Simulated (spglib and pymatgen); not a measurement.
```yaml
crystal:
  lattice:
    - [5.84785, 0.00000, 0.00000]
    - [0.00000, 3.49162, 0.00000]
    - [0.00000, 0.00000, 6.83814]
  atoms:
    - { symbol: V, position: [0.02549, 0.25000, 0.83684] }
    - { symbol: V, position: [0.97451, 0.75000, 0.16316] }
    - { symbol: V, position: [0.47451, 0.75000, 0.33684] }
    - { symbol: V, position: [0.52549, 0.25000, 0.66316] }
    - { symbol: Ni, position: [0.14586, 0.25000, 0.43344] }
    - { symbol: Ni, position: [0.85414, 0.75000, 0.56656] }
    - { symbol: Ni, position: [0.35414, 0.75000, 0.93344] }
    - { symbol: Ni, position: [0.64586, 0.25000, 0.06656] }
    - { symbol: P, position: [0.76741, 0.25000, 0.37318] }
    - { symbol: P, position: [0.23259, 0.75000, 0.62682] }
    - { symbol: P, position: [0.73259, 0.75000, 0.87318] }
    - { symbol: P, position: [0.26741, 0.25000, 0.12682] }
```

Problem. Give it as an XYZ file.

Solution. 
```xyz
12
Lattice="5.8479 0.0000 0.0000 0.0000 3.4916 0.0000 0.0000 0.0000 6.8381" Properties=species:S:1:pos:R:3 pbc="T T T"
V      0.1491     0.8729     5.7224
V      5.6988     2.6187     1.1157
V      2.7749     2.6187     2.3034
V      3.0730     0.8729     4.5348
Ni     0.8530     0.8729     2.9639
Ni     4.9949     2.6187     3.8742
Ni     2.0710     2.6187     6.3830
Ni     3.7769     0.8729     0.4551
P      4.4877     0.8729     2.5519
P      1.3602     2.6187     4.2863
P      4.2841     2.6187     5.9709
P      1.5638     0.8729     0.8672
```

The structure is the DFT-relaxed one (GGA, GGA+U or r2SCAN) of Materials Project entry mp-1103470. By spglib and pymatgen, symprec 0.01 Å.
